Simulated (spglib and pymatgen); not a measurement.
Space group Pm-3m (No. 221); a = 3.8292 Å, b = 3.8292 Å, c = 3.8292 Å, α = 90.00°, β = 90.00°, γ = 90.00°

```
atom  site  symmetry       x       y       z
----  ----  --------  ------  ------  ------
Cr      3c    4/mm.m  0.0000  0.5000  0.5000
Ga      1a      m-3m  0.0000  0.0000  0.0000
N       1b      m-3m  0.5000  0.5000  0.5000
```

Q: Which reflections appear in the electron diffraction pattern down [010]?

A: one of each Friedel pair, out to 0.74 1/Å (kinematic intensities, thin crystal, no double diffraction; above 0.5 % of the strongest):

```csv
hkl,g (1/Å),d (Å),I (%)
100,0.261,3.829,1.6
001,0.261,3.829,1.6
101,0.369,2.708,2.0
1 0 -1,0.369,2.708,2.0
200,0.522,1.915,100
002,0.522,1.915,100
201,0.584,1.712,0.5
2 0 -1,0.584,1.712,0.5
102,0.584,1.712,0.5
1 0 -2,0.584,1.712,0.5
202,0.739,1.354,50
2 0 -2,0.739,1.354,50
```

The structure is the DFT-relaxed one (GGA, GGA+U or r2SCAN) of Materials Project entry mp-3000. Worked out with spglib and pymatgen to 0.01 Å.
